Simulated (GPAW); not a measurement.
**1 ML Fe on W(110), 3 substrate layers: one coupling from two orders, and a test**

Aim: get Heisenberg couplings of 1 ML Fe on W(110), 3 substrate layers from the energies of collinear orders, with pencil and paper, and test them on an order left out of the fit.

Calculated with GPAW 26.7.0; PBE; plane waves with GPAW's PAW setups, scalar-relativistic.

### 1. Set-up

The cell holds 4 atoms: 3 W and 1 Fe. Cell: a = 2.741 Å, b = 2.741 Å, c = 20.577 Å, α = 90.0°, β = 90.0°, γ = 109.5°. pseudomorphic film on the substrate's lattice, hard-sphere layer spacings, unrelaxed, 14 A of vacuum. Vacuum lies along c.

### 2. The parallel order

All energies count from this run.

order1.py

```python
import json
import numpy as np
from ase import Atoms
from ase.parallel import paropen, parprint
from gpaw import GPAW

atoms = Atoms(['W', 'W', 'W', 'Fe'],
    cell=[[1.582345, -2.237774, 0.0],
         [1.582345, 2.237774, 0.0],
         [0.0, 0.0, 20.576721]],
    scaled_positions=[[0.0, 0.0, 0.34019],
         [0.5, 0.5, 0.448943],
         [0.0, 0.0, 0.557696],
         [0.5, 0.5, 0.65981]],
    pbc=True,
    magmoms=[0.0, 0.0, 0.0, 2.8])
atoms.calc = GPAW(mode={'name': 'pw', 'ecut': 500},
    xc='PBE',
    kpts={'size': (14, 14, 1), 'gamma': True},
    occupations={'name': 'fermi-dirac', 'width': 0.05},
    convergence={'density': 1e-05, 'energy': 1e-05},
    maxiter=250,
    symmetry={'tolerance': 1e-4},
    txt='order1.txt')
e = atoms.get_potential_energy(force_consistent=True)
res = {'free_energy': e, 'energy_sigma0': atoms.get_potential_energy(), 'fermi_energy': atoms.calc.get_fermi_level()}
res['moments'] = atoms.get_magnetic_moments().tolist()
res['total'] = atoms.get_magnetic_moment()
parprint('site moments (muB):', np.round(res['moments'], 3))
parprint(f"total moment: {res['total']:.3f} muB")
parprint(f'free energy: {e:.6f} eV')
atoms.calc.write('order1.gpw')
with paropen('results.json', 'w') as f:
    json.dump(res, f)
```

Run with:

```sh
$ OMP_NUM_THREADS=1 mpirun -n 4 gpaw python order1.py > order1.log
```

Numbers of over 12 decimals in the logs are rounded to 6 here.

Output:

```text
site moments (muB): [ 0.008  0.012 -0.074  2.667]
total moment: 2.672 muB
free energy: -40.924879 eV

--- order1.txt ---
Input parameters:
  mode=PW(ecut=500),
  convergence={'density': 1e-05, 'energy': 1e-05},
  kpts=MonkhorstPack(size=(14, 14, 1), gamma=True),
  maxiter=250,
  occupations=Occupations(name='fermi-dirac', width=0.05),
  symmetry=Symmetry(tolerance=0.0001),
  xc=XC(name='PBE')

[...]
|         22 |         1.073 |     1.000 |         2.543 |     1.000 |
[...]
|         31 |         5.063 |     0.000 |         5.272 |     0.000 |
|         32 |         5.263 |     0.000 |         5.277 |     0.000 |
|         33 |         5.315 |     0.000 |         5.299 |     0.000 |
|        ... |               |           |               |           |
|         35 |         6.029 |     0.000 |         6.015 |     0.000 |

No gap
No difference between direct/indirect transitions

[key lines of the parts left out:]
Free energy:     -40.924879
Converged in 22 steps
dipole moment: (-23.615043, -0.000000, 0.041773)  # |e|*Ang
Fermi level: 2.927
```

Wall time 2.3 min (4 MPI ranks of Arm Neoverse V1, shared host); peak memory 1.1 GiB.

Spin moment in the augmentation sphere by atom:

```tsv
atom	spin moment in the augmentation sphere (μB)
W1	0.01
W2	0.01
W3	-0.07
Fe4	2.67
```

Read from the output:

```
magnetization : 2.672 μB
final state   : ferromagnetic
```

After 22 cycles the largest moment stands at 2.67 μB.

### 3. The orders used for the fit

The other orders were run with the same settings, on meshes that hold the same points. Free energies (smearing 0.05 eV, its entropy term included) are divided by the number of Fe atoms; q is in fractions of the reciprocal vectors of the first run's cell.

```tsv
order	atoms	mesh	free energy (eV)	eV per Fe	largest moment (μB)
F +	4	14×14×1	-40.9249	-40.9249	2.67
AF q=(0,1/2,0) +-	8	14×7×1	-81.8234	-40.9117	2.68
```

### 4. Counting neighbours

With E = −Σ J e_i·e_j over ordered pairs of unit vectors, turning a neighbour from parallel to opposed costs 2J a Fe atom. So an order lies 2 Σ n J over the parallel one, n being the opposed neighbours in each shell.

```tsv
shell	distance (Å)	neighbours	opposed in AF q=(0,1/2,0) +-	opposed in AF q=(1/2,1/2,0) +-
J1	2.74	4	2	4
J2	3.16	2	2	0
```

Only J1 is kept.

### 5. Solving

```
2 × 2 × J1 = +13.19 meV    (AF q=(0,1/2,0) +-)
J1 = +3.30 meV
```

### 6. The test

The couplings now give the orders that were left out:

```
2 × 4 × (+3.30) = +26.40 meV    (AF q=(1/2,1/2,0) +-)
```

The runs themselves:

```tsv
order	atoms	mesh	free energy (eV)	eV per Fe	largest moment (μB)	over the parallel order (meV)	foretold (meV)
AF q=(1/2,1/2,0) +-	8	7×14×1	-81.5474	-40.7737	2.56	+151.17	+26.40
```

### 7. One more shell

The miss asks for the next shell, which takes one more order into the fit and leaves none for a test.

```
2 × 2 × J1 + 2 × 2 × J2 = +13.19 meV    (AF q=(0,1/2,0) +-)
2 × 4 × J1 = +151.17 meV    (AF q=(1/2,1/2,0) +-)
J1 = +18.90 meV
J2 = -15.60 meV
```

### 8. Results

| Property | Result |
| --- | --- |
| J1 (Fe–Fe at 2.74 Å) | 3.3 meV |
| largest miss on the orders left out | 125 meV |
| J1 with 2 shells | 18.9 meV |
| J2 with 2 shells | -15.6 meV |

**Reading.** The model misses the order left out by 125 meV, 83 % of the span of the orders, so it fails: these couplings alone don't describe the crystal. With the next shell added the couplings are J1 = +18.90 and J2 = -15.60 meV, untested. The first dropped shell that the test feels is J2 at 3.16 Å. The site moments spread by 4.4 % over the orders. In a metal couplings reach far, and the mesh was not tested. The couplings are effective ones: further shells with opposed neighbours are folded into them or show in the miss. No mean-field temperature is given: it needs a model that holds, an unfrustrated order and couplings in all three dimensions.

[Logs and program files are shortened in this print: banners, set-up blocks, solver, clock and traceback lines can be left out without a mark of their own.]

[Logs are printed without paths, hosts, clocks, repeated set-up lines and the standing remarks that a program may print on its own settings, such as how far it seeks lower states.]

[Hosts, paths, dates, database ids (printed as entryN), source tags and the programs' standing remarks are cut or masked in the printed files.]

[Where a cell is said to come from a database of computed structures, the database is the Materials Project.]
